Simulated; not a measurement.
Input and output of a self-consistent single point for BAs (R3m, 2 atoms in the cell) (unnamed code).

Computed with PBE, harder PAW files (source: dft) (plane waves; the unnamed code).

```yaml
crystal:
  lattice:
    - [0.00000, 2.38283, 2.38283]
    - [2.38283, 0.00000, 2.38283]
    - [2.38283, 2.38283, 0.00000]
  atoms:
    - { symbol: B, position: [0.00606, 0.00606, 0.00606] }
    - { symbol: As, position: [0.25000, 0.25000, 0.25000] }
```

Reference input (self-consistent single point, DFT, PBE, plane waves, PAW files): basis.ecutwfc = 420 eV; kpoints.mp_grid.grid = 9 9 9; hamiltonian.xc = pbe; hamiltonian.pseudopotentials = {kind: paw} (the program's default PAW files); scf.occupations.method = fermi_dirac; scf.occupations.width = 0.02 eV. This run's input differs from it in these lines:

Input for the unnamed code:
```diff
@@ -10,3 +10,3 @@
 basis:
-  ecutwfc: 420.0 eV
+  ecutwfc: 605.0 eV
 kpoints:
@@ -15,3 +15,3 @@
   xc: pbe
-  pseudopotentials: { paw: { folder: ./paw }, kind: paw }
+  pseudopotentials: { kind: paw, source: dft }
 scf:
```

Output (repeated stretches shortened):

```
SCF iter   1: F=—  HF=-5012.793288 eV  |F-HF|=—  |Δ(HF+E_count)|=         —  Δρ=7.86e-2  dr2=2.19e0  ethr=3.10e-3  ⟨swp⟩=6.0  Hψ=6418  notcnv=0
all-band conjugate gradients solve this SCF's bands
preconditioner: auto → none
SCF iter   2: F=—  HF=-5012.149321 eV  |F-HF|=—  |Δ(HF+E_count)|=   6.44e-1  Δρ=2.74e-2  dr2=1.57e-1  ethr=3.10e-3  ⟨swp⟩=3.0  Hψ=2694  notcnv=0
   [... lines left out ...]
SCF iter   5: F=—  HF=-5012.108671 eV  |F-HF|=—  |Δ(HF+E_count)|=   1.08e-3  Δρ=1.05e-3  dr2=2.36e-4  ethr=2.69e-5  ⟨swp⟩=3.0  Hψ=2191  notcnv=0
SCF iter   6: F=—  HF=-5012.108660 eV  |F-HF|=—  |Δ(HF+E_count)|=   1.12e-5  Δρ=1.26e-4  dr2=3.52e-6  ethr=1.31e-6  ⟨swp⟩=2.3  Hψ=1432  notcnv=0
SCF iter   7: F=—  HF=-5012.108660 eV  |F-HF|=—  |Δ(HF+E_count)|=   2.57e-7  Δρ=7.33e-6  dr2=1.21e-8  ethr=5.56e-10  ⟨swp⟩=4.0  Hψ=5537  notcnv=0
SCF iter   8: F=-5012.108660 eV  HF=-5012.108660 eV  |F-HF|=3.64e-11  |Δ(HF+E_count)|=   2.02e-8  Δρ=4.09e-7  dr2=5.23e-11  ethr=6.75e-11  ⟨swp⟩=2.0  Hψ=3647  notcnv=0
SCF 1 converged in 8 iterations: F = -5012.108660 eV  dr2 = 5.23e-11
Free energy (F): -5012.108660 eV
Internal energy: -5012.108660 eV  (E = F + TS)
E sigma→0 (E₀):  -5012.108660 eV
Fermi energy:    11.864168 eV
--- Forces (eV/Å), atoms counted from 1 ---
  atom   1  B     -0.52626462    -0.52626462    -0.52626462
  atom   2  As     0.52626291     0.52626291     0.52626291
--- Stress (GPa, compression-positive) ---
        3.944150       1.435425       1.435425
        1.435425       3.944150       1.435425
        1.435425       1.435425       3.944150
  P = ⅓ Tr σ = 3.9442 GPa (39.442 kbar)
  The stress holds the Pulay correction. Without it, at fixed plane waves, as pw.x and ABINIT print it: P = 3.8454 GPa
```

The run converged in 8 iterations. Against the reference run the pressure moves little (3.98 to 3.94 GPa), the largest force hardly changes (0.911 to 0.912 eV/Å) and the gap on the mesh moves little (0.999 to 1.000 eV).

The starting cell has typed, rounded lattice constants, without a prior relaxation at this level. Its lattice was rescaled by up to half a per cent. One atom was moved a little off its site on purpose. The unnamed code's pressure includes its estimate of the finite-basis (Pulay) stress. The cutoff lies below the one recommended for these files.
